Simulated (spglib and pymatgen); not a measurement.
The cell below is in an arbitrary setting: basis, origin, orientation and order of atoms are not standard.

```xyz
32
Lattice="-8.5969 -1.9035 3.1057 7.8950 12.7275 7.0662 9.6978 11.1028 -1.9497" Properties=species:S:1:pos:R:3 pbc="T T T"
Cl     1.9748     7.8360     2.1711
Cl     5.7708    13.2463     7.2227
Cl     2.2414     4.5355     0.6534
Cl    -0.8542     5.8978     3.3988
Cl    -2.5413     2.4575     3.4354
Cl    15.7352    21.0485     3.7554
Cl     0.2695     9.9806     7.5830
Cl    10.5535    15.3243     4.4408
O     10.1523    13.0464    -0.0011
O      4.1055    10.5010     2.8626
O      5.3824     8.0747     2.8432
O      6.6763    10.3171     2.3233
O      7.5577    15.8382     5.9275
O      1.3359     7.4647     5.5529
O     13.0137    19.5957     5.3256
O      5.5776    14.8099     4.2051
O      2.6298     9.7071     5.0329
O      3.5355    12.1712     4.8271
O     13.6045    18.3836     3.0638
O      4.6963     9.2889     0.6008
Si     5.2584     9.5655     2.0958
Si     2.9218    10.9503     3.9551
Si     2.7538     8.2163     5.7804
Si     6.1913    16.0307     5.0770
Sr     0.4868    12.0582     9.7317
Sr     4.2892     6.7234     0.6320
Sr     8.6499    11.0560     0.9459
Sr    -1.0715     3.8201     1.2502
Sr    11.7504    16.5453     2.0180
Sr     9.0601    17.8285     4.9806
Sr     5.9596    12.3393     3.9084
Sr     3.7230    11.0584     7.2442
```

Task: Find the space group, the conventional cell and the occupied Wyckoff positions.

Result: Tetragonal, point group 4/m, Pearson symbol tI64; the primitive cell holds 32 atoms. Sites, in one of the equivalent choices of origin:

Space group I4/m (No. 87); a = b = 11.295 Å, c = 9.671 Å, α = β = γ = 90.00°

```csv
atom,site,symmetry,x,y,z
Sr,16i,1,0.0814,0.2510,0.2299
Si,8h,m..,0.3179,0.4035,0.0000
Cl,8h,m..,0.2551,0.0964,0.0000
Cl,4e,4..,0.0000,0.0000,0.2010
Cl,4d,-4..,0.0000,0.5000,0.2500
O,8h,m..,0.0503,0.1641,0.5000
O,16i,1,0.2449,0.1293,0.3543
```

The structure is the DFT-relaxed one (GGA, GGA+U or r2SCAN) of Materials Project entry mp-557304. (spglib and pymatgen; tolerance 0.01 Å.)
